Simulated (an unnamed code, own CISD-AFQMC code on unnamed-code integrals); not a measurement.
C2H6N, SMILES `C[N+]C` (triplet; the order of the spin states depends on the level) (charge 1, multiplicity 3). This triplet lies 0.17 eV below the relaxed singlet at the level frozen-core CCSD(T)/cc-pVTZ // B3LYP-D3(BJ)/def2-TZVP (unnamed code); other levels give the other order.

Cartesian coordinates (Å):
```xyz
9

C      1.3169     0.2432     0.0687
N      0.0296    -0.1525     0.4084
C     -1.3136    -0.2604     0.0718
H      1.3236     1.3223    -0.1533
H      1.6584    -0.3271    -0.8096
H      1.9956     0.0467     0.9083
H     -1.4154    -0.8552    -0.8499
H     -1.7385     0.7450    -0.0763
H     -1.8567    -0.7619     0.8827
```
Charge +1, spin multiplicity 3.

Frozen-core correlation energies in cc-pVDZ at a geometry from B3LYP-D3(BJ)/def2-TZVP, on an HF energy of -133.36144 Ha (<S^2> = 2.03). Wave-function levels are from the unnamed code, the walk from an own CISD-AFQMC code on the unnamed code integrals (time step 0.005/Ha, trial state from CCSD amplitudes, largest double 0.02).

```tsv
level	correlation energy (mHa)
MP2	-384.6
CCSD	-436.3
CCSD(T)	-448.1
```

Question: What correlation energy does phaseless AFQMC give, and where does it lie among these levels?

Answer: -450.2 ± 0.3 mHa (one standard error). AFQMC minus each level: MP2 -65.6 mHa, CCSD -13.8 mHa, CCSD(T) -2.1 mHa.
